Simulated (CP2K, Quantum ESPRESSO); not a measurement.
A Quantum ESPRESSO input for a self-consistent single point of YCoC₂ (P1, 4 atoms in the cell) (DFT, LDA (PZ), plane waves, GBRV 1.5 ultrasoft (LDA) pseudopotentials):

```fortran
&control
 calculation = 'scf',
 prefix = 'run',
 outdir = './tmp/',
 pseudo_dir = './',
 tprnfor = .true.,
 tstress = .true.,
/
&system
 ibrav = 0,
 celldm(1) = 6.7553173613,
 nat = 4,
 ntyp = 3,
 ecutwfc = 50,
 ecutrho = 400,
 occupations = 'smearing',
 smearing = 'fd',
 degauss = 0.0099958,
/
&electrons
 conv_thr = 1.0d-10,
 mixing_beta = 0.3,
/
ATOMIC_SPECIES
Y     88.9058  y_lda_v1.4.uspp.F.UPF
Co    58.9332  co_lda_v1.2.uspp.F.UPF
C     12.0110  c_lda_v1.2.uspp.F.UPF
ATOMIC_POSITIONS crystal
Y     0.0072860000    0.9953390000    0.9957440000
Co    0.4947580000    0.6185230000    0.6055060000
C     0.4986430000    0.4494560000    0.1556950000
C     0.4993130000    0.1566720000    0.4630450000
K_POINTS automatic
6 6 6  0 0 0
CELL_PARAMETERS alat
   1.0000000000     0.0000000000     0.0000000000
   0.0000000000     0.6262937931     0.8341692869
   0.0000000000    -0.6262937931     0.8341692869
```

### Question
Translate this input to CP2K.

### Answer
One input that does it (others would too):

```
&GLOBAL
  PROJECT scf
  RUN_TYPE ENERGY_FORCE
  PRINT_LEVEL MEDIUM
&END GLOBAL
&FORCE_EVAL
  METHOD Quickstep
  STRESS_TENSOR ANALYTICAL
  &DFT
    BASIS_SET_FILE_NAME BASIS_MOLOPT
    POTENTIAL_FILE_NAME GTH_POTENTIALS
    &QS
      METHOD GPW
      EPS_DEFAULT 1E-11
    &END QS
    &MGRID
      CUTOFF 600
      REL_CUTOFF 50
      NGRIDS 5
    &END MGRID
    &SCF
      SCF_GUESS ATOMIC
      EPS_SCF 1E-7
      MAX_SCF 100
      ADDED_MOS 7
      &DIAGONALIZATION
        ALGORITHM STANDARD
      &END DIAGONALIZATION
      &MIXING
        METHOD BROYDEN_MIXING
        ALPHA 0.2
        NBUFFER 8
      &END MIXING
      &SMEAR ON
        METHOD FERMI_DIRAC
        ELECTRONIC_TEMPERATURE [K] 1578.21
      &END SMEAR
    &END SCF
    &KPOINTS
      SCHEME MONKHORST-PACK 6 6 6
      GAMMA_CENTERED T
    &END KPOINTS
    &XC
      &XC_FUNCTIONAL PADE
      &END XC_FUNCTIONAL
    &END XC
    &PRINT
      &MO
        EIGENVALUES T
        OCCUPATION_NUMBERS T
        NDIGITS 8
        FILENAME mo
        &EACH
          QS_SCF 0
        &END EACH
        ADD_LAST NUMERIC
      &END MO
      &MULLIKEN ON
      &END MULLIKEN
    &END PRINT
  &END DFT
  &SUBSYS
    &CELL
      ABC 3.57476000 3.72887400 3.72887495
      ALPHA_BETA_GAMMA 73.79839906 90.00000000 90.00000000
      PERIODIC XYZ
    &END CELL
    &COORD
      SCALED
      Y        0.00728600     0.99533900     0.99574400
      Co       0.49475800     0.61852300     0.60550600
      C        0.49864300     0.44945600     0.15569500
      C        0.49931300     0.15667200     0.46304500
    &END COORD
    &KIND Y
      BASIS_SET DZVP-MOLOPT-SR-GTH-q11
      POTENTIAL GTH-PADE-q11
    &END KIND
    &KIND Co
      BASIS_SET DZVP-MOLOPT-SR-GTH-q17
      POTENTIAL GTH-PADE-q17
    &END KIND
    &KIND C
      BASIS_SET DZVP-MOLOPT-SR-GTH-q4
      POTENTIAL GTH-PADE-q4
    &END KIND
  &END SUBSYS
  &PRINT
    &FORCES ON
    &END FORCES
    &STRESS_TENSOR ON
    &END STRESS_TENSOR
  &END PRINT
&END FORCE_EVAL
```

Basis settings and potentials, where a program has them, do not carry over. This input uses DFT LDA (Pade form), GPW, DZVP-MOLOPT-SR-GTH basis, GTH-PADE potentials (GTH_POTENTIALS). LDA parametrisations can differ slightly between programs.

The starting cell comes from a database of computed structures (which also holds hypothetical and non-ambient phases and stackings), without a prior relaxation at this level. Its atoms were displaced at random from the sites of space group no. 38.
